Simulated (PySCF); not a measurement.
disilene (H4Si2), SMILES [SiH2]=[SiH2]. The structure is a stationary point at TPSSh-D3(BJ)/def2-TZVP.

The numbers are results of TPSSh-D3(BJ)/def2-TZVP in PySCF, not measurements.

Harmonic wavenumbers (cm⁻¹): 259, 341, 473, 537, 576, 607, 910, 956, 2253, 2258, 2273, 2283. Rotational constants (GHz): 77.38, 6.413, 5.979; symmetry number 2.

**Question.** Work out the zero-point energy and the ideal-gas rigid-rotor harmonic-oscillator thermochemistry at 298.15 K and 1 atm.

**Answer.** ZPE = ½ Σ hcν = ½ × 13725 cm⁻¹ = 82.09 kJ/mol. H − E(el) = 96.51 kJ/mol. Entropy in J/(mol K): translation 159.85, rotation 87.16, vibration 22.42, total 269.43. G − E(el) = 16.18 kJ/mol. Cp = 70.29 J/(mol K).
